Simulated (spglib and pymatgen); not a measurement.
**Al2W in P6₄22**

Space group P6₄22 (No. 181); a = b = 4.873 Å, c = 6.787 Å, α = β = 90.00°, γ = 120.00°

```tsv
atom	site	symmetry	x	y	z
Al	6j	..2	0.1685	0.3371	0.5000
W	3d	222	0.5000	0.0000	0.5000
```

In the conventional cell, repeated periodically, the W atom at (0.5000, 0.0000, 0.5000) of the first cell is replaced by Sc; no atom relaxes.

Question: Which space group has the crystal after this change?

Answer: Orthorhombic, point group 222 (order 4, from 12), Pearson symbol oS18. Sites in one of the equivalent settings:

Space group C222 (No. 21); a = 4.873 Å, b = 8.440 Å, c = 6.787 Å, α = 90.00°, β = 90.00°, γ = 90.00°

```
atom  site  symmetry       x       y       z
----  ----  --------  ------  ------  ------
Al      4h       .2.  0.5000  0.3315  0.5000
Al      8l         1  0.2472  0.5843  0.1667
W       4k       ..2  0.2500  0.2500  0.1667
Sc      2c       222  0.0000  0.5000  0.5000
```

Coordinates from mp-12524 of the Materials Project (computed, not measured). Analysis: spglib and pymatgen, 0.01 Å.
